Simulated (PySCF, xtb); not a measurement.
BClH₄O₂SSi, SMILES OB(O)S[SiH2]Cl.

GFN2-xTB run with xtb at its own geometry gives an orbital gap of 4.77 eV and a dipole moment of 2.49 D.

Geometry: B3LYP-D3(BJ)/def2-SVP. The structure was generated by enumeration, and PubChem lists no compound with its InChIKey, so it may never have been made. Other conformers were not sampled.

What does PBE/def2-TZVP (PySCF) give? (The exact figures need the calculation; the answer reports its results.)

gap 5.55 eV (levels -6.59 and -1.04 eV), dipole 1.96 D.
